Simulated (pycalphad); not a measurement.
# Solubility of Li in fcc Al

Computed with pycalphad from the COST 507 light-alloy database (1999), at 1 atm. The data set is of 1999 and partly superseded. Kinetics are ignored, which matters at the lower temperatures.

Each column gives the Li content (at.%) of the matrix in two-phase equilibrium with that one phase alone, all others suspended, so the columns of phases that are not stable there are metastable solubilities; "dissolved" means that the alloy named is a single phase.

| T (K) | against ALLI | stable phases of Al-15Li (at.%) |
|---|---|---|
| 350 | 0.50 | ALLI + fcc |
| 420 | 1.3 | ALLI + fcc |
| 490 | 2.6 | ALLI + fcc |
| 560 | 4.3 | ALLI + fcc |
| 630 | 6.3 | ALLI + fcc |
| 700 | 8.7 | ALLI + fcc |
| 770 | 11 | ALLI + fcc |
| 840 | 14 | ALLI + fcc |
| 910 | dissolved | fcc + liquid |

### Question
Fit ln x(Li) against 1/T for the solubility against ALLI (mole fractions, points under 5 at.%).

### Answer
The slope gives Q ≈ 17 kJ per mole of dissolved Li, with a prefactor of about 1.5; the line misses the points by up to 0.31 %.

Database names, with the compositions (at.%) that they take in these runs: ALLI: Al 52-54 Li 46-48.
